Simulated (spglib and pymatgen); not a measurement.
Space group Cmcm (No. 63); a = 4.042 Å, b = 9.904 Å, c = 13.291 Å, α = β = γ = 90.00°

```json
[
 {"atom": "Sc", "site": "8f", "symmetry": "m..", "x": "0.0000", "y": "0.4200", "z": "0.1105"},
 {"atom": "Sc", "site": "4c", "symmetry": "m2m", "x": "0.0000", "y": "0.1466", "z": "0.2500"},
 {"atom": "Co", "site": "8f", "symmetry": "m..", "x": "0.0000", "y": "0.7090", "z": "0.0980"},
 {"atom": "Ge", "site": "8f", "symmetry": "m..", "x": "0.0000", "y": "0.1232", "z": "0.0398"},
 {"atom": "Ge", "site": "4c", "symmetry": "m2m", "x": "0.0000", "y": "0.1536", "z": "0.7500"}
]
```

**Question.** Which lines does a powder of this crystal give with Mo Kα radiation (λ = 0.71073 Å)?

**Answer.** Simulated powder pattern, Mo Kα, λ = 0.71073 Å (kinematic, ideal powder, no thermal factors, no anomalous dispersion; the 30 strongest lines at most, above 1 %, up to 2θ = 45°):

```
2θ (°)  I/Imax (%)       hkl
------  ----------  --------
6.13            24     (002)
8.23            24     (020)
10.90           12     (110)
12.36           30     (023)
15.98           20     (130)
16.27           36     (131)
16.45          100     (114)
16.50           23     (040)
17.45           17     (025)
18.46           24     (006)
18.47           82     (133)
18.93           25     (043)
20.20           60     (134)
20.26           64     (200)
20.62           19     (044)
23.13           15     (027)
23.80           11     (223)
23.87           12     (152)
24.23           27     (117)
26.24           13     (240)
27.54           14     (206)
27.86           15     (243)
29.06           14     (244)
30.87           25     (170)
30.93           12     (227)
32.97           15  (1 1 10)
33.34           11     (314)
34.43           11     (333)
35.08           15  (1 3 10)
36.21           10     (176)
```

Structure: Materials Project mp-31191, relaxed with DFT. Worked out with spglib and pymatgen to 0.01 Å.
